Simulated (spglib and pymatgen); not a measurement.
Total pair distribution g(r) of the ideal crystal, all pairs weighted alike, broadened by a Gaussian of σ = 0.08 Å:

```
r (Å) | g(r)
      1.4 |  0.00
      1.5 |  0.01
      1.6 | # 0.14
      1.7 | ##### 0.78
      1.8 | ###### 0.92
      1.9 | ## 0.25
      2.0 | #### 0.63
      2.1 | ######################## 3.43
      2.2 | ############################## 4.28
      2.3 | ######### 1.23
      2.4 | # 0.14
      2.5 | #### 0.52
      2.6 | ######### 1.23
      2.7 | ###### 0.88
      2.8 | ##### 0.74
      2.9 | ########### 1.51
      3.0 | ###### 0.85
      3.1 | # 0.10
      3.2 |  0.02
      3.3 | ## 0.26
      3.4 | ####### 0.98
      3.5 | ############ 1.68
      3.6 | ############### 2.21
      3.7 | ########### 1.64
      3.8 | ### 0.38
      3.9 | ### 0.37
      4.0 | ####### 0.96
      4.1 | ########### 1.59
      4.2 | ###### 0.83
      4.3 | # 0.11
      4.4 | # 0.17
      4.5 | ###### 0.87
      4.6 | ################ 2.34
      4.7 | ################# 2.38
      4.8 | ######## 1.08
      4.9 | ####### 1.00
      5.0 | ######## 1.19
      5.1 | ##### 0.73
      5.2 | # 0.17
      5.3 | ### 0.45
      5.4 | ######## 1.16
      5.5 | ######### 1.34
      5.6 | ###### 0.89
      5.7 | ##### 0.78
      5.8 | ######### 1.23
      5.9 | ###### 0.79
      6.0 | ## 0.30
```

Q: To which candidate does the pair distribution belong?
A) SiB3, Imma (No. 74), a = 8.3612 Å, b = 12.5501 Å, c = 6.2063 Å, α = β = γ = 90.00°
B) CrFe4, Fmmm (No. 69), a = 2.8508 Å, b = 3.9943 Å, c = 20.1113 Å, α = β = γ = 90.00°
C) B8Ru11, Pbam (No. 55), a = 11.6762 Å, b = 11.9659 Å, c = 2.8757 Å, α = β = γ = 90.00°
D) FeB, I4₁/amd, origin choice 1 (No. 141), a = b = 2.9175 Å, c = 15.3335 Å, α = β = γ = 90.00°

A: D, FeB, I4₁/amd, origin choice 1 (No. 141), a = b = 2.9175 Å, c = 15.3335 Å, α = β = γ = 90.00°

Other candidates: CrFe4, DFT-relaxed, Materials Project mp-1226230; B8Ru11, DFT-relaxed, Materials Project mp-505535; SiB3, DFT-relaxed, Materials Project mp-569128.

Structure: Materials Project mp-1080525, relaxed with DFT. By spglib and pymatgen, symprec 0.01 Å.
